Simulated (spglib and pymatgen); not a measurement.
Simulated powder pattern, Cu Kα1, λ = 1.54056 Å (kinematic, ideal powder, no thermal factors, no anomalous dispersion; the 14 strongest lines at most, above 1 %, up to 2θ = 90°):

```json
[
 {"2θ (°)": "24.01", "I/Imax (%)": "97"},
 {"2θ (°)": "24.02", "I/Imax (%)": "96"},
 {"2θ (°)": "24.48", "I/Imax (%)": "100"},
 {"2θ (°)": "33.69", "I/Imax (%)": "15"},
 {"2θ (°)": "33.70", "I/Imax (%)": "15"},
 {"2θ (°)": "33.96", "I/Imax (%)": "14"},
 {"2θ (°)": "49.16", "I/Imax (%)": "20"},
 {"2θ (°)": "49.19", "I/Imax (%)": "20"},
 {"2θ (°)": "50.18", "I/Imax (%)": "18"},
 {"2θ (°)": "54.48", "I/Imax (%)": "11"},
 {"2θ (°)": "54.73", "I/Imax (%)": "13"},
 {"2θ (°)": "54.75", "I/Imax (%)": "13"},
 {"2θ (°)": "55.19", "I/Imax (%)": "11"},
 {"2θ (°)": "55.55", "I/Imax (%)": "11"}
]
```

Q: Pick the candidate that matches the pattern.
(A) V2OF5, P1 (No. 1), a = 5.0678 Å, b = 5.1016 Å, c = 5.2847 Å, α = 91.02°, β = 118.15°, γ = 119.01°
(B) VOF2, C2/c (No. 15), a = 8.8718 Å, b = 5.4286 Å, c = 5.4373 Å, α = γ = 90.00°, β = 125.80°
(C) VOF, P2₁/c (No. 14), a = 5.0548 Å, b = 4.8722 Å, c = 5.0417 Å, α = γ = 90.00°, β = 101.95°
(D) VOF3, Pc (No. 7), a = 5.4901 Å, b = 5.3131 Å, c = 5.5942 Å, α = γ = 90.00°, β = 119.77°

A: A, V2OF5, P1 (No. 1), a = 5.0678 Å, b = 5.1016 Å, c = 5.2847 Å, α = 91.02°, β = 118.15°, γ = 119.01°

Other candidates: VOF3, DFT-relaxed, Materials Project mp-754919; VOF2, DFT-relaxed, Materials Project mp-759163; VOF, DFT-relaxed, Materials Project mp-754072.

The structure is the DFT-relaxed one (GGA, GGA+U or r2SCAN) of Materials Project entry mp-764744. Analysis: spglib and pymatgen, 0.01 Å.
